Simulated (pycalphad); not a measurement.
## Phase fractions of Ta-95.6Al (at.%)

All values are pycalphad results on the COST 507 light-alloy database (1999) (1 atm), not direct measurements. The data set is of 1999 and partly superseded. Amounts are mole fractions of atoms. Diffusion is slow at the low end, where real alloys seldom reach equilibrium.

```
T (K)  LIQUID  AL3M_D022  FCC_A1
-----  ------  ---------  ------
1700    1.000          -       -
1550    0.895      0.105       -
1400    0.849      0.151       -
1250    0.832      0.168       -
1100    0.826      0.174       -
950     0.824      0.176       -
800         -      0.175   0.825
650         -      0.176   0.824
500         -      0.176   0.824
```

Database names, with the compositions (at.%) that they take in these runs: AL3M_D022: Al 75 Ta 25. FCC_A1 is fcc.
